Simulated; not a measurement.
Consider the energy of the reaction as written. Reaction: cell B + cell C → cell A. A negative value means that the right-hand side lies lower.

Cell A: a stack of composition Mo68S40 on the in-plane vectors of Mo (bcc, Im-3m) (110), but not a cut of that crystal, 108 atoms, rectangular cell of 3.13 × 26.57 Å (83.2 Å²), symmetry Pm within 0.02 Å, 18.4 Å thick under 16 Å of vacuum, so it may be strained; planes from bottom to top: Mo12 × 4 | S10 | Mo10 | S10 × 2 | Mo10 | S10, its two faces unlike (dipole correction applied); a model cell; partly filled levels (a metallic host or states in the gap) with PBE; spin state with PBE: run without spin, k-point mesh 11×2×1.
```
CELL_PARAMETERS angstrom
      3.13086     0.00000     0.00000
      0.00000    26.56620     0.00000
      0.00000     0.00000    34.11644
ATOMIC_POSITIONS crystal
  Mo 0.00000 0.00024 0.23478
  Mo 0.50000 0.08316 0.23550
  Mo 0.50000 0.99940 0.29777
  Mo 0.00000 0.08212 0.29870
  Mo 0.00000 0.99895 0.36346
  Mo 0.50000 0.08147 0.36452
  Mo 0.50000 0.99787 0.42816
  Mo 0.00000 0.08118 0.42932
  Mo 0.00000 0.16595 0.23610
  Mo 0.50000 0.24920 0.23675
  Mo 0.50000 0.16489 0.29909
  Mo 0.00000 0.24832 0.29929
  Mo 0.00000 0.16408 0.36468
  Mo 0.50000 0.24652 0.36437
  Mo 0.50000 0.16421 0.42959
  Mo 0.00000 0.24707 0.42911
  Mo 0.00000 0.33256 0.23729
  Mo 0.50000 0.41564 0.23881
  Mo 0.50000 0.33203 0.30022
  Mo 0.00000 0.41572 0.30162
  Mo 0.00000 0.32986 0.36437
  Mo 0.50000 0.41546 0.36658
  Mo 0.50000 0.32809 0.42813
  Mo 0.00000 0.40949 0.42683
  Mo 0.00000 0.49770 0.23901
  Mo 0.50000 0.57965 0.23812
  Mo 0.50000 0.49854 0.30272
  Mo 0.00000 0.58106 0.30092
  Mo 0.00000 0.50076 0.36949
  Mo 0.50000 0.58207 0.36775
  Mo 0.50000 0.49581 0.43573
  Mo 0.00000 0.58992 0.43469
  Mo 0.00000 0.66295 0.23563
  Mo 0.50000 0.74783 0.23381
  Mo 0.50000 0.66473 0.29782
  Mo 0.00000 0.74917 0.29535
  Mo 0.00000 0.66642 0.36144
  Mo 0.50000 0.75055 0.35990
  Mo 0.50000 0.67159 0.42341
  Mo 0.00000 0.75284 0.42347
  Mo 0.00000 0.83312 0.23336
  Mo 0.50000 0.91704 0.23376
  Mo 0.50000 0.83295 0.29551
  Mo 0.00000 0.91639 0.29662
  Mo 0.00000 0.83373 0.36075
  Mo 0.50000 0.91647 0.36186
  Mo 0.50000 0.83365 0.42383
  Mo 0.00000 0.91527 0.42600
  Mo 0.00000 0.99905 0.54590
  S  0.00000 0.06321 0.59439
  S  0.00000 0.06706 0.50037
  Mo 0.50000 0.09761 0.54859
  S  0.50000 0.16400 0.59536
  S  0.50000 0.16370 0.50153
  Mo 0.00000 0.19644 0.54875
  S  0.00000 0.26561 0.59324
  S  0.00000 0.26044 0.49989
  Mo 0.50000 0.29569 0.54572
  S  0.50000 0.36768 0.58726
  S  0.50000 0.35780 0.49466
  Mo 0.00000 0.39595 0.53887
  S  0.00000 0.46764 0.58071
  S  0.00000 0.45902 0.48557
  Mo 0.50000 0.49633 0.53294
  S  0.50000 0.56644 0.57701
  S  0.50000 0.56178 0.48384
  Mo 0.00000 0.59810 0.53039
  S  0.00000 0.66601 0.57586
  S  0.00000 0.66598 0.48057
  Mo 0.50000 0.69994 0.53048
  S  0.50000 0.76423 0.57859
  S  0.50000 0.77170 0.48249
  Mo 0.00000 0.80132 0.53462
  S  0.00000 0.86258 0.58491
  S  0.00000 0.87276 0.49054
  Mo 0.50000 0.90021 0.54099
  S  0.50000 0.96271 0.59077
  S  0.50000 0.97036 0.49682
  Mo 0.00000 0.00345 0.72535
  S  0.00000 0.93396 0.76953
  S  0.00000 0.93907 0.67676
  Mo 0.50000 0.10357 0.72673
  S  0.50000 0.03549 0.77245
  S  0.50000 0.03756 0.67967
  Mo 0.00000 0.20378 0.72551
  S  0.00000 0.13753 0.77297
  S  0.00000 0.13588 0.68022
  Mo 0.50000 0.30396 0.72225
  S  0.50000 0.23924 0.77099
  S  0.50000 0.23466 0.67832
  Mo 0.00000 0.40402 0.71822
  S  0.00000 0.33998 0.76736
  S  0.00000 0.33427 0.67468
  Mo 0.50000 0.50399 0.71474
  S  0.50000 0.43962 0.76345
  S  0.50000 0.43467 0.67066
  Mo 0.00000 0.60395 0.71302
  S  0.00000 0.53832 0.76051
  S  0.00000 0.53581 0.66758
  Mo 0.50000 0.70388 0.71398
  S  0.50000 0.63638 0.75965
  S  0.50000 0.63761 0.66665
  Mo 0.00000 0.80371 0.71740
  S  0.00000 0.73452 0.76144
  S  0.00000 0.73925 0.66852
  Mo 0.50000 0.90351 0.72181
  S  0.50000 0.83357 0.76528
  S  0.50000 0.83980 0.67248
```

Cell B: a stack of composition Mo20S40 on the in-plane vectors of Mo (bcc, Im-3m) (110), but not a cut of that crystal, 60 atoms, rectangular cell of 3.13 × 26.57 Å (83.2 Å²), symmetry C2/m within 0.02 Å, 9.3 Å thick under 16 Å of vacuum, so it may be strained; planes from bottom to top: (S10 | Mo10 | S10) × 2, in two parts with no bond between them, 3.0 Å apart at the widest; a model cell; spin state with PBE: run without spin, k-point mesh 11×2×1.
```
CELL_PARAMETERS angstrom
      3.13086     0.00000     0.00000
      0.00000    26.56620     0.00000
      0.00000     0.00000    25.16241
ATOMIC_POSITIONS crystal
  Mo 0.00000 0.99891 0.37792
  S  0.00000 0.06585 0.44077
  S  0.00000 0.06584 0.31486
  Mo 0.50000 0.09891 0.37792
  S  0.50000 0.16585 0.44077
  S  0.50000 0.16584 0.31486
  Mo 0.00000 0.19891 0.37792
  S  0.00000 0.26585 0.44077
  S  0.00000 0.26584 0.31486
  Mo 0.50000 0.29891 0.37792
  S  0.50000 0.36585 0.44077
  S  0.50000 0.36584 0.31486
  Mo 0.00000 0.39891 0.37792
  S  0.00000 0.46585 0.44077
  S  0.00000 0.46584 0.31486
  Mo 0.50000 0.49891 0.37792
  S  0.50000 0.56585 0.44077
  S  0.50000 0.56584 0.31486
  Mo 0.00000 0.59891 0.37792
  S  0.00000 0.66585 0.44077
  S  0.00000 0.66584 0.31486
  Mo 0.50000 0.69891 0.37792
  S  0.50000 0.76585 0.44077
  S  0.50000 0.76584 0.31486
  Mo 0.00000 0.79891 0.37792
  S  0.00000 0.86585 0.44077
  S  0.00000 0.86584 0.31486
  Mo 0.50000 0.89891 0.37792
  S  0.50000 0.96585 0.44077
  S  0.50000 0.96584 0.31486
  Mo 0.00000 0.00109 0.62208
  S  0.00000 0.93416 0.68514
  S  0.00000 0.93415 0.55923
  Mo 0.50000 0.10109 0.62208
  S  0.50000 0.03416 0.68514
  S  0.50000 0.03415 0.55923
  Mo 0.00000 0.20109 0.62208
  S  0.00000 0.13416 0.68514
  S  0.00000 0.13415 0.55923
  Mo 0.50000 0.30109 0.62208
  S  0.50000 0.23416 0.68514
  S  0.50000 0.23415 0.55923
  Mo 0.00000 0.40109 0.62208
  S  0.00000 0.33416 0.68514
  S  0.00000 0.33415 0.55923
  Mo 0.50000 0.50109 0.62208
  S  0.50000 0.43416 0.68514
  S  0.50000 0.43415 0.55923
  Mo 0.00000 0.60109 0.62208
  S  0.00000 0.53416 0.68514
  S  0.00000 0.53415 0.55923
  Mo 0.50000 0.70109 0.62208
  S  0.50000 0.63416 0.68514
  S  0.50000 0.63415 0.55923
  Mo 0.00000 0.80109 0.62208
  S  0.00000 0.73416 0.68514
  S  0.00000 0.73415 0.55923
  Mo 0.50000 0.90109 0.62208
  S  0.50000 0.83416 0.68514
  S  0.50000 0.83415 0.55923
```

Cell C: a slab of Mo (bcc, Im-3m) cut along (110), 48 atoms, rectangular cell of 3.13 × 26.57 Å (83.2 Å²), symmetry Cmme within 0.02 Å, 6.5 Å thick under 16 Å of vacuum, in-plane vectors held at the crystal's; planes from bottom to top: Mo12 × 4; all atoms within 0.5 Å of the crystal's sites, so no reconstruction; spin state with PBE: run without spin, k-point mesh 11×2×1.
```
CELL_PARAMETERS angstrom
      3.13086     0.00000     0.00000
      0.00000    26.56620     0.00000
      0.00000     0.00000    22.64155
ATOMIC_POSITIONS crystal
  Mo 0.00000 0.00000 0.35602
  Mo 0.50000 0.08333 0.35602
  Mo 0.50000 0.00000 0.45072
  Mo 0.00000 0.08333 0.45072
  Mo 0.00000 0.00000 0.54928
  Mo 0.50000 0.08333 0.54928
  Mo 0.50000 0.00000 0.64398
  Mo 0.00000 0.08333 0.64398
  Mo 0.00000 0.16667 0.35602
  Mo 0.50000 0.25000 0.35602
  Mo 0.50000 0.16667 0.45072
  Mo 0.00000 0.25000 0.45072
  Mo 0.00000 0.16667 0.54928
  Mo 0.50000 0.25000 0.54928
  Mo 0.50000 0.16667 0.64398
  Mo 0.00000 0.25000 0.64398
  Mo 0.00000 0.33333 0.35602
  Mo 0.50000 0.41667 0.35602
  Mo 0.50000 0.33333 0.45072
  Mo 0.00000 0.41667 0.45072
  Mo 0.00000 0.33333 0.54928
  Mo 0.50000 0.41667 0.54928
  Mo 0.50000 0.33333 0.64398
  Mo 0.00000 0.41667 0.64398
  Mo 0.00000 0.50000 0.35602
  Mo 0.50000 0.58333 0.35602
  Mo 0.50000 0.50000 0.45072
  Mo 0.00000 0.58333 0.45072
  Mo 0.00000 0.50000 0.54928
  Mo 0.50000 0.58333 0.54928
  Mo 0.50000 0.50000 0.64398
  Mo 0.00000 0.58333 0.64398
  Mo 0.00000 0.66667 0.35602
  Mo 0.50000 0.75000 0.35602
  Mo 0.50000 0.66667 0.45072
  Mo 0.00000 0.75000 0.45072
  Mo 0.00000 0.66667 0.54928
  Mo 0.50000 0.75000 0.54928
  Mo 0.50000 0.66667 0.64398
  Mo 0.00000 0.75000 0.64398
  Mo 0.00000 0.83333 0.35602
  Mo 0.50000 0.91667 0.35602
  Mo 0.50000 0.83333 0.45072
  Mo 0.00000 0.91667 0.45072
  Mo 0.00000 0.83333 0.54928
  Mo 0.50000 0.91667 0.54928
  Mo 0.50000 0.83333 0.64398
  Mo 0.00000 0.91667 0.64398
```

All numbers come from an electronic-structure code, plane waves with PAW, the program's default PAW set, cutoff 420 eV, 500 eV for r2SCAN. The structures are at rest with PBE+D3(BJ), within the held lattices; other levels are single points on them. Neutral cells; Fermi-Dirac smearing of at most 0.10 eV in the solids, energies taken to zero width. The lattices are those relaxed with PBE+D3(BJ) or held as stated, so at other levels the solids can be strained, which adds to the spread. Larger cells are relaxed from a start prepared with the learned potential CHGNet, on a coarser mesh till forces fall under 0.03 eV/Å, which some starts already meet. A dispersion term (D3(BJ), or D4 for r2SCAN) was computed beside these levels and is taken off wherever the name lacks it. The PAW files were made for PBE and serve at the other functionals too. Space groups of crystals are read within 0.01 Å. No zero-point or thermal terms. The structures are the rest points that the relaxations reached, not proven lowest. No Hubbard U is applied. No correction for cell size. Cell A has symmetry Pm within 0.02 Å and got no random move, so less symmetric positions, which may lie lower, weren't tried. Cell B has symmetry C2/m within 0.02 Å and got no random move, so less symmetric positions, which may lie lower, weren't tried.

**Question.** Estimate the value that PBE+D3(BJ) returns for this input.

**Answer.** -12.41 eV, for cell B + cell C → cell A.

**Question.** List the value at the remaining levels and say how far they part.

**Answer.** 
```json
[
 {"Functional": "PBE", "value (eV)": "-5.17", "less PBE+D3(BJ)": "7.24"},
 {"Functional": "r2SCAN", "value (eV)": "-6.24", "less PBE+D3(BJ)": "6.17"},
 {"Functional": "r2SCAN+D4", "value (eV)": "-8.71", "less PBE+D3(BJ)": "3.70"}
]
```

The levels shown span 7.24 eV, from PBE+D3(BJ) (-12.41) to PBE (-5.17).
